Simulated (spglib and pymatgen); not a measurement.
## Eu2B2O5: one structure

Space group P2₁/c (No. 14); a = 7.692 Å, b = 5.320 Å, c = 11.848 Å, α = 90.00°, β = 93.50°, γ = 90.00°

| atom | site | symmetry | x | y | z |
|---|---|---|---|---|---|
| Eu | 4e | 1 | 0.3764 | 0.4157 | 0.1610 |
| Eu | 4e | 1 | 0.1165 | 0.9636 | 0.3667 |
| B | 4e | 1 | 0.1598 | 0.9569 | 0.0823 |
| B | 4e | 1 | 0.3399 | 0.4335 | 0.4044 |
| O | 4e | 1 | 0.3943 | 0.2187 | 0.3545 |
| O | 4e | 1 | 0.6433 | 0.1610 | 0.1443 |
| O | 4e | 1 | 0.2525 | 0.1084 | 0.0047 |
| O | 4e | 1 | 0.1469 | 0.7040 | 0.0694 |
| O | 4e | 1 | 0.0954 | 0.0971 | 0.1664 |

Task: List the spots of the zero-order Laue zone for the beam along [111].

Result: one of each Friedel pair, out to 0.67 1/Å (kinematic intensities, thin crystal, no double diffraction; above 0.5 % of the strongest):

```csv
hkl,g (1/Å),d (Å),I (%)
0 1 -1,0.206,4.852,30
1 -1 0,0.229,4.373,4.9
2 0 -2,0.302,3.314,81
2 -1 -1,0.328,3.048,100
2 1 -3,0.399,2.504,29
1 -2 1,0.408,2.449,7.2
0 2 -2,0.412,2.426,1.4
3 -1 -2,0.457,2.190,17
1 2 -3,0.468,2.139,16
3 1 -4,0.535,1.869,1.6
2 2 -4,0.559,1.788,7.1
4 -1 -3,0.596,1.678,32
4 0 -4,0.604,1.657,70
0 3 -3,0.618,1.617,7.9
2 -3 1,0.629,1.590,5.8
1 3 -4,0.666,1.501,1.4
```

The structure is the DFT-relaxed one (GGA, GGA+U or r2SCAN) of Materials Project entry mp-1212596. Analysis: spglib and pymatgen, 0.01 Å.
